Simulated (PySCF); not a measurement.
Gas-phase reaction: MoOF4 + 6 O → MoO3 + 4 FO

Method: PySCF energies plus ideal-gas RRHO corrections (1 bar). S°(298 K) at PBE0/def2-TZVP differs from the NASA 1993 table for MoO3 (+7 J/mol/K); whether the harmonic model or the table's entry is off was not settled. † marks an energy on the PBE0/def2-TZVP geometry and frequencies. MP2 freezes the core. Open shells (unrestricted): O (multiplicity 3, electronic degeneracy 9), FO (multiplicity 2, electronic degeneracy 4); the rest are closed-shell singlets. Spin-orbit splitting is ignored; it lowers the true energy and changes the entropy of O, FO. Mo: scalar-relativistic def2 core potential, no spin-orbit coupling. MP2 isn't extrapolated to the basis-set limit; its ΔH°(298 K) is 44.7 kJ in def2-SVP and -74.0 kJ in def2-TZVPP. The harmonic model lacks anharmonicity and excited electronic states, which grow with temperature; levels with a mode under 35 cm⁻¹ are left out. Strong static correlation: MoO3. Soft modes under 120 cm⁻¹ make the harmonic entropy rough for MoOF4.

ΔH° and ΔS° at 298 K: BLYP/def2-TZVP† -302 kJ, -155 J/K; MP2/def2-TZVPP† -74 kJ, -155 J/K; PBE/def2-TZVP† -377 kJ, -155 J/K.

Task: With the heat capacities included, give log10 K (1 bar) at 600, 1200, 1400, 1800, 2000 K from BLYP/def2-TZVP†, MP2/def2-TZVPP†, PBE/def2-TZVP†.

Result: 
```json
[
 {"T (K)": "600", "BLYP/def2-TZVP†": "17.8", "MP2/def2-TZVPP†": "-2.1", "PBE/def2-TZVP†": "24.3"},
 {"T (K)": "1200", "BLYP/def2-TZVP†": "3.7", "MP2/def2-TZVPP†": "-6.2", "PBE/def2-TZVP†": "7.0"},
 {"T (K)": "1400", "BLYP/def2-TZVP†": "1.6", "MP2/def2-TZVPP†": "-6.9", "PBE/def2-TZVP†": "4.4"},
 {"T (K)": "1800", "BLYP/def2-TZVP†": "-1.3", "MP2/def2-TZVPP†": "-7.9", "PBE/def2-TZVP†": "0.9"},
 {"T (K)": "2000", "BLYP/def2-TZVP†": "-2.3", "MP2/def2-TZVPP†": "-8.2", "PBE/def2-TZVP†": "-0.3"}
]
```
